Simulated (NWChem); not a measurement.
C1C(CO1)F (C3H5FO), optimised at PBE0/def2-SVP with NWChem:

| Quantity | Result |
|---|---|
| highest occupied level (eV) | -7.45 |
| orbital gap (eV) | 9.25 |
| dipole (D) | 1.27 |
| highest harmonic frequency (cm⁻¹) | 3121 |
| zero-point energy (kcal/mol) | 50.1 |

All stand in one matching conformer (torsions within 35°), which need not be the lowest.

Task: One F atom is replaced by H, giving C1COC1 (C₃H₆O), optimised at the same level. How do these values move?

Result: 
```csv
quantity,new value,change
highest occupied level (eV),-6.99,+0.46
orbital gap (eV),8.91,-0.34
dipole (D),1.93,+0.66
highest harmonic frequency (cm⁻¹),3174,+53
zero-point energy (kcal/mol),54.9,+4.8
```
